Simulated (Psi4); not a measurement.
A dimer, CH2O ··· Na+ (SMILES C=O and [Na+]) (charge +1); the first 4 atoms form monomer A.

```
5

C     -0.0058     0.0008    -0.0002
O      1.1808    -0.1591     0.0599
H     -0.7133    -0.8510    -0.0195
H     -0.4617     1.0093    -0.0402
Na     3.3748    -0.6066     0.1196
```

Problem. What interaction energy does SAPT0/jun-cc-pVDZ, all electrons correlated (Psi4 1.11) give, and which attractive term is the largest?

Solution. Total -114.50 kJ/mol: electrostatics -108.10, exchange 23.68, induction -29.61, dispersion -0.48. The most attractive term is electrostatics.
